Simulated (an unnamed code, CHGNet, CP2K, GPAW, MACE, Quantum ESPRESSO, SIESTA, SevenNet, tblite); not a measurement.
# Ge(100) slab, H on the bottom face, dimerised (64 atoms) in CP2K, part 3 of 3

Wanted: CP2K inputs and outputs for Ge(100) slab, H on the bottom face, dimerised (64 atoms), checked against a plane-wave reference.

Program: CP2K 2026.2; the method stands at each step. Banners, paths, timers and routine set-up lines are dropped from the logs unmarked, and long logs keep their key lines alone; longer cuts are marked.

So far. Step 7 (LDA, DZVP-MOLOPT-SR, 450/50 Ry, diagonalisation): Against the first run (8.4 %), the force difference from the reference is 29 %; the model has changed, so this is no error of the program alone.

### 9. PBE+D3(BJ), DZVP-MOLOPT-SR, 450/50 Ry, diagonalisation

Method: Kohn-Sham DFT, PBE+D3(BJ), GTH-PBE pseudopotentials, Gaussian and plane waves, DZVP-MOLOPT-SR-GTH, diagonalisation.

input.inp reads:

```
&GLOBAL
  PROJECT cell
  RUN_TYPE ENERGY_FORCE
  PRINT_LEVEL LOW
&END GLOBAL
&FORCE_EVAL
  METHOD QS
  &DFT
    BASIS_SET_FILE_NAME BASIS_MOLOPT
    POTENTIAL_FILE_NAME GTH_POTENTIALS
    &MGRID
      CUTOFF 450
      REL_CUTOFF 50
    &END MGRID
    &QS
      EPS_DEFAULT 1.0E-12
    &END QS
    &SCF
      SCF_GUESS ATOMIC
      EPS_SCF 1.0E-06
      MAX_SCF 200
      ADDED_MOS 26
      &DIAGONALIZATION
        ALGORITHM STANDARD
      &END DIAGONALIZATION
      &SMEAR ON
        METHOD FERMI_DIRAC
        ELECTRONIC_TEMPERATURE [K] 580
      &END SMEAR
      &MIXING
        METHOD BROYDEN_MIXING
        ALPHA 0.15
        NBROYDEN 8
      &END MIXING
      &PRINT
        &RESTART OFF
        &END RESTART
      &END PRINT
    &END SCF
    &XC
      &XC_FUNCTIONAL PBE
      &END XC_FUNCTIONAL
      &VDW_POTENTIAL
        POTENTIAL_TYPE PAIR_POTENTIAL
        &PAIR_POTENTIAL
          TYPE DFTD3(BJ)
          PARAMETER_FILE_NAME dftd3.dat
          REFERENCE_FUNCTIONAL PBE
        &END PAIR_POTENTIAL
      &END VDW_POTENTIAL
    &END XC
    &PRINT
      &MULLIKEN ON
      &END MULLIKEN
      &LOWDIN ON
      &END LOWDIN
      &MO ON
        EIGENVALUES T
        OCCUPATION_NUMBERS T
        MO_INDEX_RANGE 93 116
        &EACH
          QS_SCF 0
        &END EACH
        ADD_LAST NUMERIC
      &END MO
    &END PRINT
  &END DFT
  &SUBSYS
    &CELL
      A 16.00324 0.00000 0.00000
      B 0.00000 8.00162 0.00000
      C 0.00000 0.00000 17.95585
    &END CELL
    &TOPOLOGY
      COORD_FILE_NAME structure.xyz
      COORD_FILE_FORMAT XYZ
    &END TOPOLOGY
    &KIND Ge
      BASIS_SET DZVP-MOLOPT-SR-GTH-q4
      POTENTIAL GTH-PBE-q4
    &END KIND
    &KIND H
      BASIS_SET DZVP-MOLOPT-SR-GTH-q1
      POTENTIAL GTH-PBE-q1
    &END KIND
  &END SUBSYS
  &PRINT
    &FORCES ON
    &END FORCES
  &END PRINT
&END FORCE_EVAL
```

structure.xyz reads:

```xyz
64

[... 64 atom lines left out: the same atoms as in the first run ...]
```

Started as:

```bash
$ OMP_NUM_THREADS=2 cp2k.psmp -i input.inp > output.txt
```

Numbers of over 12 decimals in the logs are rounded to 6 here.

The log of the run:

```text
CP2K| version string:                                       CP2K version 2026.2
 CP2K| Input file name                                                 input.inp
 GLOBAL| Basis set file name                                        BASIS_MOLOPT
 GLOBAL| Potential file name                                      GTH_POTENTIALS
[... lines left out ...]
                        Smear method:                                FERMI_DIRAC
[... lines left out ...]
 Number of electrons:                                                        208
[... lines left out ...]
  Step     Update method    Convergence         Total energy    Change
[... lines left out ...]
  *** SCF run converged in    33 steps ***
[... lines left out ...]
  Fermi energy:                                                -0.0071756
  Total energy:                                              -197.401732
  Total energy (extrapolated to T->0):                       -197.397909
[... lines left out ...]
 MO| E(Fermi):           -0.007176 a.u.         -0.195258 eV
[... lines left out ...]
      63     H        2          1.214994                             -0.214994
      64     H        2          1.230152                             -0.230152
 # Total charge                            208.000000                  0.000000
 ENERGY| Total FORCE_EVAL ( QS ) energy [hartree]           -197.401715
 FORCES| Atomic forces [hartree/bohr]
 FORCES|   Atom     x               y               z               |f|
 FORCES|      1  3.12983383E-03 -1.24908808E-02  6.71817318E-03   1.45241803E-02
 FORCES|      2 -5.61110995E-03  4.88458121E-03  5.44927615E-03   9.22162128E-03
 FORCES|      3  3.98318771E-03 -4.30072503E-03 -1.76771170E-03   6.12264851E-03
[...]
FORCES|     63 -2.94928788E-04 -2.05024496E-03 -5.28518264E-03   5.67658726E-03
 FORCES|     64  9.51369014E-04 -9.41635516E-03 -1.19113824E-02   1.52136083E-02
 FORCES| Sum    -2.11361037E-06 -1.62191742E-06  2.78800093E-06
 FORCES| Total atomic force                                       3.85628242E-06
```

Hardware: 2 threads of Arm Neoverse V2, shared host.

Compared with the plane-wave run:

```yaml
r_m_s_force_component: 0.5974 eV/Å
r_m_s_difference_of_force_components: 63.3 meV/Å
longest_difference_of_force_vectors: 265.2 meV/Å
force_difference_over_r_m_s_force: 10.35 %
slope_of_forces_against_the_reference_s: 0.9715
correlation_of_force_components: 0.9948
```

Against the first run (8.4 %), the force difference from the reference is 10 %; the model has changed, so this is no error of the program alone.

### 10. r2SCAN, SCAN potentials, DZVP-UZH(SCAN), 600/50 Ry, diagonalisation

Method: Kohn-Sham DFT, r2SCAN, GTH-SCAN pseudopotentials, Gaussian and plane waves, DZVP-MOLOPT (UZH set), diagonalisation.

Changes to input.inp since step 9:

```diff
@@ -8,7 +8,8 @@
   &DFT
-    BASIS_SET_FILE_NAME BASIS_MOLOPT
-    POTENTIAL_FILE_NAME GTH_POTENTIALS
+    BASIS_SET_FILE_NAME BASIS_MOLOPT_UZH
+    POTENTIAL_FILE_NAME POTENTIAL_UZH
     &MGRID
-      CUTOFF 450
+      CUTOFF 600
       REL_CUTOFF 50
+      NGRIDS 5
     &END MGRID
@@ -40,12 +41,8 @@
     &XC
-      &XC_FUNCTIONAL PBE
+      &XC_FUNCTIONAL
+        &MGGA_X_R2SCAN
+        &END MGGA_X_R2SCAN
+        &MGGA_C_R2SCAN
+        &END MGGA_C_R2SCAN
       &END XC_FUNCTIONAL
-      &VDW_POTENTIAL
-        POTENTIAL_TYPE PAIR_POTENTIAL
-        &PAIR_POTENTIAL
-          TYPE DFTD3(BJ)
-          PARAMETER_FILE_NAME dftd3.dat
-          REFERENCE_FUNCTIONAL PBE
-        &END PAIR_POTENTIAL
-      &END VDW_POTENTIAL
     &END XC
@@ -78,8 +75,8 @@
     &KIND Ge
-      BASIS_SET DZVP-MOLOPT-SR-GTH-q4
-      POTENTIAL GTH-PBE-q4
+      BASIS_SET DZVP-MOLOPT-SCAN-GTH-q4
+      POTENTIAL GTH-SCAN-q4
     &END KIND
     &KIND H
-      BASIS_SET DZVP-MOLOPT-SR-GTH-q1
-      POTENTIAL GTH-PBE-q1
+      BASIS_SET DZVP-MOLOPT-SCAN-GTH-q1
+      POTENTIAL GTH-SCAN-q1
     &END KIND
```

structure.xyz is that of step 9.

Started as:

```bash
$ OMP_NUM_THREADS=1 mpirun -np 4 cp2k.psmp -i input.inp > output.txt
```

The log of the run:

```text
CP2K| version string:                                       CP2K version 2026.2
 CP2K| Input file name                                                 input.inp
 GLOBAL| Basis set file name                                    BASIS_MOLOPT_UZH
 GLOBAL| Potential file name                                       POTENTIAL_UZH
 GLOBAL| Run type                                                   ENERGY_FORCE
 GLOBAL| Total number of message passing processes                             4
 GLOBAL| Number of threads for this process                                    1
 TOTAL NUMBERS AND MAXIMUM NUMBERS
  Total number of            - Atomic kinds:                                   2
                             - Atoms:                                         64
[... lines left out ...]
                        Smear method:                                FERMI_DIRAC
[... lines left out ...]
 Number of electrons:                                                        208
[... lines left out ...]
  Step     Update method    Convergence         Total energy    Change
[... lines left out ...]
  *** SCF run converged in    32 steps ***
[... lines left out ...]
  Fermi energy:                                                -0.020936
  Total energy:                                              -198.857534
  Total energy (extrapolated to T->0):                       -198.854147
[... lines left out ...]
 MO|    116               0.053178               1.447053               0.000000
 MO| Sum:                                                             208.000000
 MO| E(Fermi):           -0.020936 a.u.         -0.569705 eV
 !-----------------------------------------------------------------------------!
                     Mulliken Population Analysis
 #  Atom  Element  Kind  Atomic population                           Net charge
       1     Ge       1          3.713956                              0.286044
       2     Ge       1          4.145507                             -0.145507
       3     Ge       1          3.971489                              0.028511
[...]
# Total charge                            208.000000                  0.000000
 !-----------------------------------------------------------------------------!
 LOWDIN POPULATION ANALYSIS
 #  Atom  Element  Kind  Atomic population                           Net charge
[...]
63     H        2          1.096270                             -0.096270
      64     H        2          1.110302                             -0.110302
 # Total charge                            208.000000                  0.000000
 ENERGY| Total FORCE_EVAL ( QS ) energy [hartree]           -198.857534
 FORCES| Atomic forces [hartree/bohr]
 FORCES|   Atom     x               y               z               |f|
 FORCES|      1  2.31466846E-03 -1.22866674E-02  8.17318959E-03   1.49372325E-02
 FORCES|      2 -5.75923838E-03  4.77980321E-03  4.13442379E-03   8.55036873E-03
 FORCES|      3  4.03875141E-03 -4.27454748E-03 -2.90618698E-03   6.55966401E-03
[...]
FORCES|     63 -1.25024868E-04 -1.18643762E-02 -1.87188164E-04   1.18665114E-02
 FORCES|     64  1.13546411E-03  1.06890411E-03 -6.07197183E-03   6.26902518E-03
 FORCES| Sum    -5.88075158E-05  5.01523451E-05 -4.43619651E-05
 FORCES| Total atomic force                                       8.91154621E-05
```

Compared with the plane-wave run:

```
r.m.s. force component                  : 0.5548 eV/Å
r.m.s. difference of force components   : 235.8 meV/Å
longest difference of force vectors     : 814 meV/Å
force difference over r.m.s. force      : 38.55 %
slope of forces against the reference's : 0.8369
correlation of force components         : 0.9228
```

Against the first run (8.4 %), the force difference from the reference is 39 %; the model has changed, so this is no error of the program alone.

The difference per atom is largest on H (0.61 eV/Å on average, against 0.23 on Ge).

### 11. PBE, DZVP-UZH, 450/50 Ry, diagonalisation

Method: Kohn-Sham DFT, PBE, GTH-PBE pseudopotentials, Gaussian and plane waves, DZVP-MOLOPT (UZH set), diagonalisation.

Changes to input.inp since step 10:

```diff
@@ -11,5 +11,4 @@
     &MGRID
-      CUTOFF 600
+      CUTOFF 450
       REL_CUTOFF 50
-      NGRIDS 5
     &END MGRID
@@ -41,7 +40,3 @@
     &XC
-      &XC_FUNCTIONAL
-        &MGGA_X_R2SCAN
-        &END MGGA_X_R2SCAN
-        &MGGA_C_R2SCAN
-        &END MGGA_C_R2SCAN
+      &XC_FUNCTIONAL PBE
       &END XC_FUNCTIONAL
@@ -70,13 +65,13 @@
     &END CELL
-    &TOPOLOGY
-      COORD_FILE_NAME structure.xyz
-      COORD_FILE_FORMAT XYZ
-    &END TOPOLOGY
+    &COORD
+      SCALED
+[... 64 atom lines left out: the same atoms as in the first run ...]
+    &END COORD
     &KIND Ge
-      BASIS_SET DZVP-MOLOPT-SCAN-GTH-q4
-      POTENTIAL GTH-SCAN-q4
+      BASIS_SET DZVP-MOLOPT-PBE-GTH-q4
+      POTENTIAL GTH-PBE-q4
     &END KIND
     &KIND H
-      BASIS_SET DZVP-MOLOPT-SCAN-GTH-q1
-      POTENTIAL GTH-SCAN-q1
+      BASIS_SET DZVP-MOLOPT-PBE-GTH-q1
+      POTENTIAL GTH-PBE-q1
     &END KIND
```

Started as:

```bash
$ OMP_NUM_THREADS=2 cp2k.psmp -i input.inp > output.txt
```

The log of the run:

```text
CP2K| version string:                                       CP2K version 2026.2
 CP2K| Input file name                                                 input.inp
 GLOBAL| Basis set file name                                    BASIS_MOLOPT_UZH
 GLOBAL| Potential file name                                       POTENTIAL_UZH
 GLOBAL| Run type                                                   ENERGY_FORCE
 GLOBAL| Total number of message passing processes                             1
 GLOBAL| Number of threads for this process                                    2
[... lines left out ...]
                        Smear method:                                FERMI_DIRAC
[... lines left out ...]
 Number of electrons:                                                        208
[... lines left out ...]
  Step     Update method    Convergence         Total energy    Change
[... lines left out ...]
  *** SCF run converged in    28 steps ***
[... lines left out ...]
  Fermi energy:                                                -0.014427
  Total energy:                                              -196.996592
  Total energy (extrapolated to T->0):                       -196.992678
[... lines left out ...]
 MO| E(Fermi):           -0.014427 a.u.         -0.392587 eV
[... lines left out ...]
       2     Ge       1          4.121853                             -0.121853
       3     Ge       1          3.978443                              0.021557
[...]
# Total charge                            208.000000                  0.000000
 !-----------------------------------------------------------------------------!
 LOWDIN POPULATION ANALYSIS
 #  Atom  Element  Kind  Atomic population                           Net charge
[...]
63     H        2          1.170035                             -0.170035
      64     H        2          1.173581                             -0.173581
 # Total charge                            208.000000                  0.000000
 ENERGY| Total FORCE_EVAL ( QS ) energy [hartree]           -196.996616
 FORCES| Atomic forces [hartree/bohr]
 FORCES|   Atom     x               y               z               |f|
 FORCES|      1  3.17880489E-03 -1.23058884E-02  7.32743736E-03   1.46707541E-02
 FORCES|      2 -5.69491873E-03  4.86410983E-03  4.37968606E-03   8.67601946E-03
 FORCES|      3  4.02385798E-03 -4.20322402E-03 -2.30502801E-03   6.25872826E-03
[...]
FORCES|     63 -3.25971008E-04 -1.90450973E-03 -6.36688233E-03   6.65361594E-03
 FORCES|     64  9.68402079E-04 -8.65608888E-03 -1.26521807E-02   1.53604477E-02
 FORCES| Sum    -1.91661545E-06 -1.03779160E-06  3.13319538E-06
 FORCES| Total atomic force                                       3.81671842E-06
```

Compared with the plane-wave run:

```yaml
r_m_s_force_component: 0.6023 eV/Å
r_m_s_difference_of_force_components: 32.92 meV/Å
longest_difference_of_force_vectors: 161.5 meV/Å
force_difference_over_r_m_s_force: 5.381 %
slope_of_forces_against_the_reference_s: 0.9832
correlation_of_force_components: 0.9987
```

Against the first run (8.4 %), the force difference from the reference is 5.4 %, with 704 basis functions against 704; this set comes with other potentials too, so the change isn't the basis's alone.

### 12. The ladder

Differences are against the plane-wave reference, forces as r.m.s. over components; share is that over the reference's r.m.s. force, slope the least-squares factor from reference forces to these. Total energies of different programs have different zeros and aren't compared.

```
                                                                     run  Δ force, r.m.s. (meV/Å)  share (%)  slope  cores
                                                               reference                        -          -      -      4
                    CP2K PBE, DZVP-MOLOPT-SR, 450/50 Ry, diagonalisation                     51.4       8.40  0.972      2
           CP2K PBE, TZVP-MOLOPT (SR for Ge), 450/50 Ry, diagonalisation                     32.2       5.26  0.979      2
            CP2K PBE, SZV-MOLOPT-SR, 450/50 Ry, diagonalisation (coarse)                      323       52.9  1.138      1
                    CP2K PBE, DZVP-MOLOPT-SR, 450/70 Ry, diagonalisation                     51.4       8.40  0.972      2
                    CP2K PBE, DZVP-MOLOPT-SR, 630/50 Ry, diagonalisation                     51.4       8.40  0.972      2
                    CP2K LDA, DZVP-MOLOPT-SR, 450/50 Ry, diagonalisation                      178       29.2  0.830      2
           CP2K PBE, DZVP-MOLOPT-SR, 225/50 Ry, diagonalisation (coarse)                     52.0       8.49  0.972      1
             CP2K PBE+D3(BJ), DZVP-MOLOPT-SR, 450/50 Ry, diagonalisation                     63.3       10.3  0.972      2
CP2K r2SCAN, SCAN potentials, DZVP-UZH(SCAN), 600/50 Ry, diagonalisation                      236       38.5  0.837      4
                          CP2K PBE, DZVP-UZH, 450/50 Ry, diagonalisation                     32.9       5.38  0.983      2
```

Rows marked coarse were listed beforehand as settings not expected to be converged; some can still land near the reference.

Mean charges by element (e), by run and scheme:

```
                                                                     run    scheme     Ge      H
                    CP2K PBE, DZVP-MOLOPT-SR, 450/50 Ry, diagonalisation  Mulliken  -0.01  +0.02
           CP2K PBE, TZVP-MOLOPT (SR for Ge), 450/50 Ry, diagonalisation  Mulliken  +0.02  -0.06
                    CP2K PBE, DZVP-MOLOPT-SR, 450/70 Ry, diagonalisation  Mulliken  -0.01  +0.02
                    CP2K PBE, DZVP-MOLOPT-SR, 630/50 Ry, diagonalisation  Mulliken  -0.01  +0.02
                    CP2K LDA, DZVP-MOLOPT-SR, 450/50 Ry, diagonalisation  Mulliken  -0.02  +0.06
             CP2K PBE+D3(BJ), DZVP-MOLOPT-SR, 450/50 Ry, diagonalisation  Mulliken  -0.01  +0.02
CP2K r2SCAN, SCAN potentials, DZVP-UZH(SCAN), 600/50 Ry, diagonalisation  Mulliken  +0.02  -0.06
                          CP2K PBE, DZVP-UZH, 450/50 Ry, diagonalisation  Mulliken  +0.04  -0.11
```

Within one program, basis, potentials and functional, energies share a zero. Each run against its twin at the usual cutoff or grid and solver:

```
                                                 run                                        twin  Δ energy (meV/atom)  Δ force, r.m.s. (meV/Å)
CP2K PBE, DZVP-MOLOPT-SR, 450/70 Ry, diagonalisation  DZVP-MOLOPT-SR, 450/50 Ry, diagonalisation                    0                        0
CP2K PBE, DZVP-MOLOPT-SR, 630/50 Ry, diagonalisation  DZVP-MOLOPT-SR, 450/50 Ry, diagonalisation              -1.0e-4                    0.012
CP2K PBE, DZVP-MOLOPT-SR, 225/50 Ry, diagonalisation  DZVP-MOLOPT-SR, 450/50 Ry, diagonalisation              -0.0042                     5.54
```

Further runs of this program without a result: CP2K GFN1-xTB, diagonalisation (not converged).

### 13. Summary of results

```json
{"nearest in forces": "CP2K PBE, TZVP-MOLOPT (SR for Ge), 450/50 Ry, diagonalisation, 5.3 %"}
```

What this shows: The PBE runs in local orbitals, coarse settings apart, differ by 5.3 % (CP2K PBE, TZVP-MOLOPT (SR for Ge), 450/50 Ry, diagonalisation) to 8.4 % (CP2K PBE, DZVP-MOLOPT-SR, 450/70 Ry, diagonalisation); basis, grid and potentials can all enter. Rows with another functional or a dispersion term differ by 10 % (CP2K PBE+D3(BJ), DZVP-MOLOPT-SR, 450/50 Ry, diagonalisation) to 39 % (CP2K r2SCAN, SCAN potentials, DZVP-UZH(SCAN), 600/50 Ry, diagonalisation), which mixes the change of model with differences of basis and potentials, some of them made for another functional. Runs with settings chosen to be coarse differ by 8.5 % (CP2K PBE, DZVP-MOLOPT-SR, 225/50 Ry, diagonalisation) to 53 % (CP2K PBE, SZV-MOLOPT-SR, 450/50 Ry, diagonalisation), their programs' other errors included. Charges hang on program or settings: among these rows the mean for H runs from -0.11 to +0.06 e, even in sign. The potentials hold different valence shells: 688 electrons in the reference, 208 in CP2K with DZVP-UZH; this bears on differences. The runs have no spin polarisation, so any moments at edges, vacancies or dangling bonds can't form. The electronic-structure runs sample only Γ, in a cell whose shortest periodic width is 8 Å, which is coarse for a cell with partly filled levels.

[Also dropped from logs without a mark: logging warnings of Python, and SIESTA's first energy breakdown and zero terms.]

[Logs are printed without paths, hosts, clocks, repeated set-up lines and the standing remarks that a program may print on its own settings, such as how far it seeks lower states.]

[Hosts, paths, dates, database ids (printed as entryN), source tags and the programs' standing remarks are cut or masked in the printed files.]

[This study's Quantum ESPRESSO runs used version 7.5.]
